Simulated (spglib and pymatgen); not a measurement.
# BaTeMo2O9: a form to analyse

BaTeMo₂O₉: monoclinic, a = 5.7023 Å, b = 7.5871 Å, c = 9.0099 Å, α = 90.00°, β = 90.45°, γ = 90.00°.

**Question.** Give the spacings of the planes (230) and (-1 0 1) and the angle between them.

**Answer.** d(230) = 1.892 Å, d(-1 0 1) = 4.835 Å, angle between normals 124.1°; both lie in the zone [3 -2 3].

**Question.** Give the spacings of the planes (-1 -1 3) and (231) and the angle between them.

**Answer.** d(-1 -1 3) = 2.515 Å, d(231) = 1.850 Å, angle between normals 110.7°; both lie in the zone [-10 7 -1].

**Question.** Compute d for (-1 -2 3) and (3 2 -2) and their interplanar angle.

**Answer.** d(-1 -2 3) = 2.181 Å, d(3 2 -2) = 1.594 Å, angle between normals 144.4°; both lie in the zone [-2 7 4].

Coordinates from mp-19049 of the Materials Project (computed, not measured). (spglib and pymatgen; tolerance 0.01 Å.)
